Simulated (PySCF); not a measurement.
Gas-phase reaction: 3 Sn2O2 + 2 F2O → 2 SnF2 + 4 SnO2

Method: PySCF energies plus ideal-gas RRHO corrections (1 bar). † marks an energy on the PBE0/def2-TZVP geometry and frequencies. MP2 and CCSD(T) freeze the core. All species are closed-shell singlets. B3LYP is the form with VWN-RPA correlation. Sn: scalar-relativistic def2 core potential, no spin-orbit coupling. Sn2O2, SnO2: computed as isolated molecules; such fragments, hydroxides, amides, oligomers or adducts are transient or little studied in the gas. MP2 isn't extrapolated to the basis-set limit. CCSD(T) isn't extrapolated to the basis-set limit. Warning, large T1 diagnostic: SnO2 (CCSD(T)/def2-SVP†).

| level | ΔH°(298 K), kJ |
|---|---|
| B3LYP/def2-TZVP† | -202 |
| BLYP/def2-TZVP† | ___ |
| CCSD(T)/def2-SVP† | -70 |
| M06-2X/def2-TZVP† | ___ |
| MP2/def2-SVP† | ___ |
| MP2/def2-TZVPP† | -330 |
| PBE/def2-TZVP† | -246 |
| ωB97M-V/def2-TZVP† | ___ |
| ωB97X-V/def2-TZVP† | -103 |

Problem. What belongs in the gaps?

Solution. 
- BLYP/def2-TZVP†, ΔH°(298 K), kJ: -301
- M06-2X/def2-TZVP†, ΔH°(298 K), kJ: -118
- MP2/def2-SVP†, ΔH°(298 K), kJ: -219
- ωB97M-V/def2-TZVP†, ΔH°(298 K), kJ: -78
